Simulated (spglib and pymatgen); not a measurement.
# CuH6SO7 structure problem

Space group Cc (No. 9); a = 5.603 Å, b = 13.446 Å, c = 7.320 Å, α = 90.00°, β = 96.09°, γ = 90.00°

```
atom  site  symmetry       x       y       z
----  ----  --------  ------  ------  ------
Cu      4a         1  0.4993  0.3646  0.0065
H       4a         1  0.4267  0.6110  0.1502
H       4a         1  0.2630  0.6997  0.2215
H       4a         1  0.1461  0.4158  0.2087
H       4a         1  0.1205  0.4696  0.0118
H       4a         1  0.4366  0.1695  0.4829
H       4a         1  0.2960  0.1875  0.2808
S       4a         1  0.2680  0.1145  0.9258
O       4a         1  0.1637  0.1677  0.7530
O       4a         1  0.3282  0.1944  0.0628
O       4a         1  0.4855  0.0589  0.8846
O       4a         1  0.0887  0.0462  0.9929
O       4a         1  0.3334  0.6332  0.2510
O       4a         1  0.1833  0.4078  0.0788
O       4a         1  0.2841  0.1939  0.4166
```

Primitive lattice vectors (Å):
```
 2.8015  -6.7232   0.0000
 2.8015   6.7232   0.0000
-0.7769   0.0000   7.2788
```

### Question
Compute the reciprocal basis b1, b2, b3 (a_i·b_j = 2π δ_ij).

### Answer
rows in 1/Å:
```
 1.1214  -0.4673   0.1197
 1.1214   0.4673   0.1197
 0.0000   0.0000   0.8632
```

Zone volume 0.9047 Å⁻³.

### Question
How many irreducible k-points remain of a Γ-centred 10×10×6 mesh, with time reversal?

### Answer
172 of 600.

Structure: Materials Project mp-1192826, relaxed with DFT. By spglib and pymatgen, symprec 0.01 Å.
